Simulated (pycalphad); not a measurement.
An equivalent pycalphad script:

```python
from pycalphad import Database, equilibrium, calculate, variables as v
import numpy as np
db = Database('COST507.tdb')
comps = ['MN', 'CR', 'VA']
phases = ['BCC_A2', 'CBCC_A12', 'CR3MN5', 'CUB_A13', 'FCC_A1', 'HIGH_SIGMA', 'LIQUID', 'SIGMA']
eq = equilibrium(db, comps, phases, {v.X('CR'): 0.0258, v.T: np.arange(2400, 499, -75), v.P: 101325, v.N: 1}, output=['HM', 'SM'])
```

Computed with pycalphad from the COST 507 light-alloy database (1999), at 1 atm. No gas phase is included, though pure Mn would boil below 2127 °C. These are 1990s assessments: newer ones move some temperatures and phases. Phase fractions are per mole of atoms. Kinetics are ignored, which matters at the lower temperatures.

Results at three of the temperatures:

```
T = 2325.00 K, P = 101325 Pa, N = 1 mol of atoms
G = -180662 J/mol, H = 101170 J/mol, S = 121.22 J/(mol K)  (SER reference)
chemical potentials (J/mol): Mn -180299, Cr -194373
phase             fraction      x(Mn)      x(Cr)
LIQUID              1.0000     0.9742     0.0258
```

```
T = 2250.00 K, P = 101325 Pa, N = 1 mol of atoms
G = -171630 J/mol, H = 97566 J/mol, S = 119.64 J/(mol K)  (SER reference)
chemical potentials (J/mol): Mn -171265, Cr -185418
phase             fraction      x(Mn)      x(Cr)
LIQUID              1.0000     0.9742     0.0258
```

```
T = 1200.00 K, P = 101325 Pa, N = 1 mol of atoms
G = -63307 J/mol, H = 32027 J/mol, S = 79.45 J/(mol K)  (SER reference)
chemical potentials (J/mol): Mn -62885, Cr -79250
phase             fraction      x(Mn)      x(Cr)
CUB_A13             1.0000     0.9742     0.0258
```

Changes of the phase set, refined by bisection:

```csv
T (°C),phases above,phases below
1248.9,liquid,bcc + liquid
1248.5,bcc + liquid,bcc
1103.9,bcc,bcc + β-Mn
1102.4,bcc + β-Mn,β-Mn
767.0,β-Mn,α-Mn + β-Mn
746.2,α-Mn + β-Mn,α-Mn
```

CUB_A13 is β-Mn.
